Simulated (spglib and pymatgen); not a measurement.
## AlH2PbO2F3 structure problem

```
AlH2PbO2F3
1.0
    5.08162     0.00000     0.00000
    1.93606     6.09656     0.00000
    0.04697     1.92367     6.65066
Al H Pb O F
2 4 2 4 6
Cartesian
  4.63348   1.75681   2.16812
  2.43117   6.26342   4.48255
  1.73632   2.13840   3.47896
  5.32834   5.88183   3.17170
  1.64956   1.14440   0.91713
  5.41509   6.87583   5.73354
  2.38171   4.57257   1.28624
  4.68294   3.44766   5.36442
  0.79349   1.88318   3.63991
  6.27116   6.13705   3.01075
  0.69185   0.89210   0.91114
  6.37281   7.12813   5.73952
  3.30788   1.51924   0.91048
  3.75677   6.50099   5.74019
  3.34854   2.52623   3.24951
  3.71612   5.49400   3.40115
  5.07716   3.40005   1.51968
  1.98749   4.62018   5.13099
```

Question: Compute the reciprocal basis b1, b2, b3 (a_i·b_j = 2π δ_ij).

Answer: rows in 1/Å:
```
 1.2365  -0.3927   0.1048
 0.0000   1.0306  -0.2981
 0.0000   0.0000   0.9447
```

Zone volume 1.204 Å⁻³.

Question: Reduce the Γ-centred 9×8×7 Monkhorst–Pack mesh by symmetry and time reversal: how many points are left?

Answer: 253 of 504.

Coordinates from mp-643387 of the Materials Project (computed, not measured). Worked out with spglib and pymatgen to 0.01 Å.
